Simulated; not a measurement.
W2N: a form to analyse

An unreduced description of a crystal follows.

```xyz
12
Lattice="-2.1817 3.7788 -4.7991 -2.1817 3.7788 4.7991 2.1817 3.7788 0.0000" Properties=species:S:1:pos:R:3 pbc="T T T"
N     -2.1554     6.0091     1.3337
N      0.0263     2.2303     1.3337
N      0.0263     7.2687    -1.0659
N      0.0263     7.2687     3.7332
W      0.0263     4.7495     0.1339
W      0.0263     4.7495     2.5335
W      0.0263     7.2687    -3.4654
W     -2.1554     8.5283     0.1339
W      0.0263     2.2303    -1.0659
W      0.0263     4.7495    -2.2656
W      0.0263     7.2687     1.3337
W     -2.1554     6.0091    -1.0659
```

### Question
What is the symmetry of this crystal? Give space group, standard cell and sites.

### Answer
Hexagonal, point group 6/mmm, Pearson symbol hP6; the primitive cell holds 6 atoms. Sites, in one of the equivalent choices of origin:

Space group P6₃/mmc (No. 194); a = b = 4.3634 Å, c = 4.7991 Å, α = β = 90.00°, γ = 120.00°

```
atom  site  symmetry       x       y       z
----  ----  --------  ------  ------  ------
N       2c      -6m2  0.3333  0.6667  0.2500
W       2a      -3m.  0.0000  0.0000  0.0000
W       2d      -6m2  0.6667  0.3333  0.2500
```

The structure was relaxed: PBE, not spin-polarised, no dispersion term. This is a model phase: the elements were set into a structure type, and it need not exist. By spglib and pymatgen, symprec 0.01 Å.
